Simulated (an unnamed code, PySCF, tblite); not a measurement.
Bond stretch in Zr(OH)4, SMILES [OH][Zr]([OH])([OH])[OH]. The Zr1–O8 bond (Zr1 also carries O, O, O; O8 carries H) is stretched with both fragments frozen at the PBE0/def2-TZVP, def2 effective core potentials past Kr optimised geometry.

- UHF/LANL2DZ = unrestricted Hartree-Fock/LANL2DZ, with its core potentials past Ne (PySCF)
- GFN2-xTB, 300 K electronic temperature (tblite)
- RHF/LANL2DZ = restricted Hartree-Fock/LANL2DZ, with its core potentials past Ne (PySCF)
- UKS-PBE0 = unrestricted PBE0/def2-TZVP, def2 effective core potentials past Kr (unnamed code)

Energies relative to the lowest point of each curve near equilibrium, in kJ/mol; the last columns give the difference from UKS-PBE0:

```
R / Å  UHF/LANL2DZ  GFN2-xTB  RHF/LANL2DZ  UKS-PBE0  UHF/LANL2DZ − UKS-PBE0  GFN2-xTB − UKS-PBE0  RHF/LANL2DZ − UKS-PBE0
-----  -----------  --------  -----------  --------  ----------------------  -------------------  ----------------------
1.57         369.4     150.4        369.4     292.6                    76.8               -142.3                    76.8
1.68         157.4      45.1        157.4     117.1                    40.3                -72.0                    40.3
1.80          41.2       4.4         41.2      26.2                    15.1                -21.7                    15.1
1.89           5.8       0.0          5.8       2.2                     3.5                 -2.2                     3.5
1.93           0.0       2.3          0.0       0.0                     0.0                  2.3                     0.0
2.01           2.0      12.0          2.0       6.7                    -4.7                  5.3                    -4.7
2.08          14.8      24.5         14.8      21.4                    -6.6                  3.0                    -6.6
2.18          45.0      46.5         45.0      51.8                    -6.8                 -5.3                    -6.8
2.34         108.9      88.5        108.9     112.1                    -3.2                -23.7                    -3.2
2.53         192.2     144.1        192.2     188.3                     3.9                -44.2                     3.9
2.85         323.7     240.6        323.7     306.1                    17.6                -65.5                    17.6
3.14             —     327.2        424.5     393.3                       —                -66.1                    31.2
3.53             —     425.6        533.7     470.8                       —                -45.2                    62.9
4.08             —     520.3        646.0     511.4                       —                  8.9                   134.6
4.78             —     579.6        738.0     528.3                       —                 51.2                   209.7
5.55             —     605.1        799.2     534.7                       —                 70.4                   264.5
```

UHF/LANL2DZ is furthest from UKS-PBE0 at 1.57 (76.8 kJ/mol, above); its mean absolute difference over the points is 16.2 kJ/mol.

GFN2-xTB is furthest from UKS-PBE0 at 1.57 (-142.3 kJ/mol, below); its mean absolute difference over the points is 39.3 kJ/mol.

RHF/LANL2DZ is furthest from UKS-PBE0 at 5.55 (264.5 kJ/mol, above); its mean absolute difference over the points is 55.1 kJ/mol.

Dashes: no converged value, or the column stops at the first point that the program doubted or that broke a chosen test of continuity, which isn't proof of a fault.

The unrestricted determinant behind UHF/LANL2DZ is spin-contaminated at 3.14 to 5.55 Å (<S²> up to 1.0, against 0.00 for a pure singlet). The restricted form behind RHF/LANL2DZ keeps the bonding electrons paired and can't separate into open-shell fragments. The unrestricted determinant behind UKS-PBE0 is spin-contaminated at 3.53 to 5.55 Å (<S²> up to 0.9, against 0.00 for a pure singlet).
